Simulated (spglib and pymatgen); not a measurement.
# Zr2Al3Co structure problem

A powder of Zr₂Al₃Co is trigonal.

Simulated powder pattern, Cu Kα, λ = 1.54184 Å (kinematic, ideal powder, no thermal factors, no anomalous dispersion; the 18 strongest lines at most, above 1 %, up to 2θ = 90°):

```json
[
 {"2θ (°)": "20.77", "I/Imax (%)": "8.3"},
 {"2θ (°)": "21.17", "I/Imax (%)": "24"},
 {"2θ (°)": "34.15", "I/Imax (%)": "78"},
 {"2θ (°)": "34.66", "I/Imax (%)": "34"},
 {"2θ (°)": "40.31", "I/Imax (%)": "22"},
 {"2θ (°)": "40.53", "I/Imax (%)": "100"},
 {"2θ (°)": "40.97", "I/Imax (%)": "43"},
 {"2θ (°)": "42.27", "I/Imax (%)": "17"},
 {"2θ (°)": "43.11", "I/Imax (%)": "6.7"},
 {"2θ (°)": "61.15", "I/Imax (%)": "14"},
 {"2θ (°)": "61.47", "I/Imax (%)": "13"},
 {"2θ (°)": "62.45", "I/Imax (%)": "13"},
 {"2θ (°)": "65.47", "I/Imax (%)": "23"},
 {"2θ (°)": "65.79", "I/Imax (%)": "20"},
 {"2θ (°)": "71.93", "I/Imax (%)": "19"},
 {"2θ (°)": "73.14", "I/Imax (%)": "18"},
 {"2θ (°)": "83.25", "I/Imax (%)": "11"},
 {"2θ (°)": "86.27", "I/Imax (%)": "9.6"}
]
```

Question: What lattice and cell parameters give these lines?

Answer: Centring R, a = b = 5.250 Å, c = 12.589 Å, α = β = 90.00°, γ = 120.00°. Lines: 20.77° (1 0 -1 1), 21.17° (0003), 34.15° (1 1 -2 0), 34.66° (1 0 -1 4), 40.31° (0 2 -2 1), 40.53° (1 1 -2 3), 40.97° (0 1 -1 5), 42.27° (2 0 -2 2), 43.11° (0006), 61.15° (3 0 -3 0), 61.47° (2 1 -3 4), 62.45° (0 1 -1 8), 65.47° (3 0 -3 3)+(0 3 -3 3), 65.79° (1 2 -3 5), 71.93° (2 2 -4 0), 73.14° (2 0 -2 8), 83.25° (1 2 -3 8), 86.27° (3 1 -4 5). The structure behind the pattern has space group R-3m, hexagonal axes (No. 166); the lines alone need not fix it.

Coordinates from mp-1215510 of the Materials Project (computed, not measured). Worked out with spglib and pymatgen to 0.01 Å.
